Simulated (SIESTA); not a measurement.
SIESTA 5.4.2, DFT, PBE, numerical atomic orbitals DZP, PseudoDojo PBE standard norm-conserving (rewritten from UPF to PSML): BaNiF4 (from the phase in space group 36, mp-555321) (F8Ni2Ba2), 12 atoms, spin-polarised from a ferromagnetic start (2 μB on Ni). Basis and mesh were picked for this test and aren't claimed converged.

| Item | Result |
|---|---|
| cell | 7.50, 7.50, 5.81 Å; 90, 90, 147.6° |
| task | scf |
| k mesh | 4×4×4 |
| PAO.BasisSize | DZP |
| PAO.EnergyShift | 0.01 Ry |
| MeshCutoff | 300 Ry |
| ElectronicTemperature | 300 K |
| MaxSCFIterations | 200 |
| SCF.DM.Tolerance | 0.0001 |
| Spin | polarized |
| Diag.ParallelOverK | true |
| SolutionMethod | diagon (default) |
| Diag.Algorithm | Divide-and-Conquer (default) |
| SCF.H.Tolerance | 0.001 eV (default) |
| k-points (for each spin) | 44 |
| basis orbitals | 160 |
| electrons | 112 |
| real-space mesh | 80×80×108 |

Settings of this run: SCF.Mixer.Method = linear, SCF.Mixer.Weight = 0.25, SCF.Mixer.History = 6, SCF.Mix = Hamiltonian, SCF.Mix.First = true, SCF.Mix.Spin = all; 2 ranks.

| iteration | FreeEng (eV) | dDmax | dHmax (eV) |
|---|---|---|---|
| 1 | -16009.509425 | 0.765057 | 20.531555 |
| 2 | -16025.894521 | 0.255813 | 2.793619 |
| 3 | -16026.334430 | 0.036320 | 0.806877 |
| 4 | -16026.383168 | 0.009889 | 0.548433 |
| 5 | -16026.399087 | 0.006498 | 0.369132 |
| 6 | -16026.406671 | 0.004424 | 0.247660 |
| 7 | -16026.410484 | 0.003038 | 0.165896 |
| 8 | -16026.412441 | 0.002096 | 0.110914 |
| 9 | -16026.413461 | 0.001452 | 0.073975 |
| 10 | -16026.414002 | 0.001009 | 0.049648 |
| 11 | -16026.414292 | 0.000734 | 0.037251 |
| 12 | -16026.414449 | 0.000559 | 0.028008 |
| 13 | -16026.414536 | 0.000425 | 0.021093 |
| 14 | -16026.414585 | 0.000323 | 0.015907 |
| 15 | -16026.414613 | 0.000245 | 0.012010 |
| 16 | -16026.414628 | 0.000186 | 0.009077 |
| 17 | -16026.414637 | 0.000142 | 0.006866 |
| 18 | -16026.414643 | 0.000107 | 0.005199 |
| 19 | -16026.414646 | 0.000081 | 0.003939 |
| 20 | -16026.414648 | 0.000062 | 0.002987 |
| 21 | -16026.414649 | 0.000047 | 0.002267 |
| 22 | -16026.414649 | 0.000036 | 0.001721 |
| 23 | -16026.414650 | 0.000028 | 0.001308 |
| 24 | -16026.414650 | 0.000022 | 0.000994 |

It converged after 24 SCF iterations.

### Question
Which change of one setting makes this cycle converge in far fewer steps?

### Answer
This is not unique; one that fits is SCF.Mixer.Method = Pulay (10 SCF iterations) or SCF.Mixer.Method = Broyden (10 SCF iterations), all else kept. The first change moves the result by: energy equal as printed, forces (largest component) 0.21 meV/Å, pressure under 0.001 GPa, site moments under 0.001 μB. Counts are of single runs.
